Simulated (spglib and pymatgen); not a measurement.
```cif
data_Sc8Zr4
_chemical_formula_sum 'Zr4 Sc8'
_space_group_name_H-M_alt 'C2/m'
_space_group_IT_number 12
_space_group_name_Hall '-C 2y'
_cell_length_a 11.91836
_cell_length_b 3.29018
_cell_length_c 7.65058
_cell_angle_alpha 90.000
_cell_angle_beta 103.417
_cell_angle_gamma 90.000
loop_
_atom_site_label
_atom_site_type_symbol
_atom_site_symmetry_multiplicity
_atom_site_Wyckoff_symbol
_atom_site_fract_x
_atom_site_fract_y
_atom_site_fract_z
_atom_site_occupancy
Zr1 Zr 4 i 0.47831 0.00000 0.19159 1
Sc1 Sc 4 i 0.19244 0.00000 0.13801 1
Sc2 Sc 4 i 0.13369 0.00000 0.52971 1
```

### Question
Do the factor-group analysis of the Γ-point phonons.

### Answer
Point group 2/m, 6 atoms in the primitive cell, 18 modes. Γ = 6Ag + 3Bg + 3Au + 6Bu. Acoustic: Au + 2Bu. IR active: 2Au + 4Bu. Raman active: 6Ag + 3Bg. Silent: none. (Labels as in phonopy's character tables, standard setting.)

Coordinates from mp-1077791 of the Materials Project (computed, not measured). Analysis: spglib and pymatgen, 0.01 Å.
